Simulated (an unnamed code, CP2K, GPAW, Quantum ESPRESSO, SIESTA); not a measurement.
Code comparison for BaCuTeF (P1, 8 atoms in the cell)

Self-consistent single point.

```
CELL_PARAMETERS angstrom
      4.44881     0.00000     0.00000
      0.00000     4.44881     0.00000
      0.00000     0.00000     9.52665
ATOMIC_POSITIONS crystal
  Ba 0.99849 0.49046 0.65710
  Ba 0.49738 0.99905 0.35059
  Cu 0.99236 0.00022 0.99814
  Cu 0.48893 0.50458 0.99943
  Te 0.50047 0.00880 0.83386
  Te 0.02380 0.51412 0.15878
  F  0.49094 0.49221 0.50062
  F  0.00765 0.99056 0.50147
```

Shared settings, as the unnamed code writes them: kpoints.mp_grid.grid = 3 3 2; scf.occupations.method = fixed. Potentials and cutoffs stand in the table.

| code | model | pressure (GPa) | largest force (eV/Å) | gap on the mesh (eV) | cutoff |
|---|---|---|---|---|---|
| unnamed code | LDA (PW92), PAW files made with PBE | -5.36 | 0.463 | 0.999 | 420 eV |
| SIESTA | LDA PW92, numerical atomic orbitals DZP, PseudoDojo LDA standard norm-conserving potentials (rewritten from UPF to PSML) | -3.60 | 0.651 | 1.477 | grid 300 Ry |
| CP2K | LDA (Pade form), GPW, DZVP-MOLOPT-SR-GTH basis, GTH-PADE potentials (GTH_POTENTIALS) | -3.52 | – | 1.188 | grid 600 Ry |
| GPAW | LDA (Perdew-Wang 92), GPAW PAW datasets LDA (gpaw-data 1.0.1) | – | 0.493 | 1.018 | 900 eV |
| Quantum ESPRESSO | LDA (PZ), GBRV 1.5 ultrasoft (LDA) pseudopotentials | -4.81 | 0.459 | 0.960 | 50 Ry |

Size of the force on each atom (eV/Å): Sizes of forces hide their directions.

| code | Ba1 | Ba2 | Cu3 | Cu4 | Te5 | Te6 | F7 | F8 |
|---|---|---|---|---|---|---|---|---|
| unnamed code | 0.140 | 0.134 | 0.066 | 0.262 | 0.463 | 0.444 | 0.129 | 0.132 |
| SIESTA | 0.323 | 0.528 | 0.125 | 0.421 | 0.371 | 0.651 | 0.180 | 0.179 |
| GPAW | 0.116 | 0.189 | 0.064 | 0.257 | 0.493 | 0.461 | 0.142 | 0.145 |
| Quantum ESPRESSO | 0.112 | 0.190 | 0.081 | 0.313 | 0.404 | 0.459 | 0.141 | 0.143 |

A dash marks a value that a program does not give, or that is left out as unsure.

Gaps are read on the mesh.

On the unnamed code's run: spin-orbit coupling is off.

The spread over the programs that give each value: pressure within 1.84 GPa; largest force within 0.192 eV/Å; gap on the mesh within 0.517 eV.

SIESTA and CP2K use small atom-centred bases, whose incompleteness enters pressures, forces and empty levels differently from a plane-wave cutoff. The unnamed code's pressure is given at a fixed set of plane waves, as the other plane-wave codes print theirs; with its correction for the finite basis it is -5.21 GPa. The pressure of GPAW is left out: its cutoff lies under the one at which its stress was checked. The same LDA comes in different parametrisations, which differ slightly. In the pressure, SIESTA (by 1.48) and CP2K (by 1.56) lie more than 1 GPa from the median of the plane-wave programs. In the gap, SIESTA (by 0.477) and CP2K (by 0.188) lie more than 0.12 eV from the median of the plane-wave programs.

The starting cell comes from a database of computed structures (which also holds hypothetical and non-ambient phases and stackings), without a prior relaxation at this level. Its atoms were displaced at random from the sites of space group no. 129.

Keys are those of the unnamed code.
